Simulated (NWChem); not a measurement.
Species: C$_{2}$H$_{4}$BFN$_{2}$; SMILES NB(CC#N)F

```xyz
10

N      0.2492     2.6125     0.0000
C     -0.3553     1.6077     0.0000
C     -1.0065     0.3085     0.0000
B      0.0370    -0.9072     0.0000
N      1.4197    -0.7138     0.0000
F     -0.4757    -2.1568     0.0000
H     -1.6699     0.2137    -0.8873
H     -1.6699     0.2137     0.8873
H      1.8383     0.2175     0.0000
H      2.0864    -1.4857     0.0000
```
Atoms are numbered in this order, from 1.

Computed with NWChem. Pople sets run with spherical d functions. Coordinates come from a PBE-D3(BJ)/def2-SVP optimisation. Total energies compare along this basis series because the functional is fixed.

| level | basis functions | energy (Ha) | highest occupied level (eV) | orbital gap (eV) | dipole (D) | relative time |
|---|---|---|---|---|---|---|
| PBE0/STO-3G | 34 | -308.4475 | -5.74 | 10.03 | 2.71 | 1 |
| PBE0/3-21G | 62 | -310.8768 | -8.36 | 9.54 | 2.30 | 1 |
| PBE0/6-31G* | 92 | -312.5604 | -8.51 | 9.48 | 2.50 | 4 |
| PBE0/6-31+G* | 116 | -312.5784 | -8.89 | 8.64 | 2.42 | 10 |
| PBE0/6-311G** | 132 | -312.6544 | -8.77 | 9.46 | 2.42 | 10 |
| PBE0/6-311++G** | 160 | -312.6623 | -8.96 | 8.61 | 2.42 | 20 |

Times are rough ratios from one shared machine.
